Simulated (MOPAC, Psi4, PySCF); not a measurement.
Interaction energy of BCl3 ··· Na+ (SMILES ClB(Cl)Cl and [Na+]) (charge +1). Monomers: optimised at B3LYP-D3(BJ) (def2-TZVP), held rigid. Orientation: lowest of the rigid-body minima from ten starts at GFN2-xTB (searched outside a hard wall at short contacts). Only R, the distance of the centres of mass, is varied, so the lowest point isn't the relaxed dimer. The shortest distances reach bonding range, where SAPT0 and rigid monomers are unreliable.

Levels: RMP2/6-31G* = restricted MP2 (frozen core)/6-31G*, spherical d, no counterpoise correction (PySCF); RHF/6-31G* = restricted Hartree-Fock/6-31G*, spherical d, no counterpoise correction in PySCF; PM6, restricted, heats of formation (MOPAC); SAPT0/jun-cc-pVDZ, all electrons correlated (Psi4).

Interaction energies in kJ/mol; the last columns give the difference from SAPT0:

```
R / Å  RMP2/6-31G*  RHF/6-31G*     PM6  SAPT0/jun-cc-pVDZ  RMP2/6-31G* − SAPT0/jun-cc-pVDZ  RHF/6-31G* − SAPT0/jun-cc-pVDZ  PM6 − SAPT0/jun-cc-pVDZ
-----  -----------  ----------  ------  -----------------  -------------------------------  ------------------------------  -----------------------
2.82        -24.10       -0.24   37.74               2.25                           -26.36                           -2.50                    35.49
3.04        -48.83      -27.87   -6.27             -26.33                           -22.51                           -1.54                    20.06
3.27        -55.51      -38.35  -34.45             -37.63                           -17.88                           -0.72                     3.18
3.41        -54.47      -39.65  -43.68             -39.28                           -15.19                           -0.37                    -4.40
3.77        -44.80      -35.20  -48.45             -35.30                            -9.50                            0.10                   -13.15
4.00        -37.43      -30.36  -43.36             -30.52                            -6.91                            0.16                   -12.84
4.52        -23.68      -20.27  -26.21             -20.31                            -3.37                            0.04                    -5.90
5.20        -13.14      -11.77  -10.82             -11.68                            -1.46                           -0.09                     0.86
6.27         -6.16       -5.65   -3.31              -5.52                            -0.64                           -0.13                     2.21
7.56         -2.84       -2.73   -1.60              -2.71                            -0.12                           -0.01                     1.12
```

RMP2/6-31G* is furthest from SAPT0/jun-cc-pVDZ at 2.82 (-26.36 kJ/mol, below); its mean absolute difference over the points is 10.39 kJ/mol.

RHF/6-31G* is furthest from SAPT0/jun-cc-pVDZ at 2.82 (-2.50 kJ/mol, below); its mean absolute difference over the points is 0.57 kJ/mol.

PM6 is furthest from SAPT0/jun-cc-pVDZ at 2.82 (35.49 kJ/mol, above); its mean absolute difference over the points is 9.92 kJ/mol.
